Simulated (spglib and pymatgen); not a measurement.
Sm3(CoGe2)2 in C2/m

Space group C2/m (No. 12); a = 10.9684 Å, b = 4.1443 Å, c = 8.1106 Å, α = 90.00°, β = 107.94°, γ = 90.00°

| atom | site | symmetry | x | y | z |
|---|---|---|---|---|---|
| Sm | 4i | m | 0.3808 | 0.0000 | 0.3095 |
| Sm | 2a | 2/m | 0.0000 | 0.0000 | 0.0000 |
| Co | 4i | m | 0.3033 | 0.0000 | 0.6275 |
| Ge | 4i | m | 0.2107 | 0.5000 | 0.0817 |
| Ge | 4i | m | 0.1064 | 0.0000 | 0.3971 |

### Question
Generate every atomic position in the conventional cell.

### Answer
18 atoms, in fractional coordinates:

```csv
atom,x,y,z
Sm,0.1192,0.5000,0.6905
Sm,0.3808,0.0000,0.3095
Sm,0.6192,0.0000,0.6905
Sm,0.8808,0.5000,0.3095
Sm,0.0000,0.0000,0.0000
Sm,0.5000,0.5000,0.0000
Co,0.1967,0.5000,0.3725
Co,0.3033,0.0000,0.6275
Co,0.6967,0.0000,0.3725
Co,0.8033,0.5000,0.6275
Ge,0.2107,0.5000,0.0817
Ge,0.2893,0.0000,0.9183
Ge,0.7107,0.0000,0.0817
Ge,0.7893,0.5000,0.9183
Ge,0.1064,0.0000,0.3971
Ge,0.3936,0.5000,0.6029
Ge,0.6064,0.5000,0.3971
Ge,0.8936,0.0000,0.6029
```

The structure is the DFT-relaxed one (GGA, GGA+U or r2SCAN) of Materials Project entry mp-567997. By spglib and pymatgen, symprec 0.01 Å.
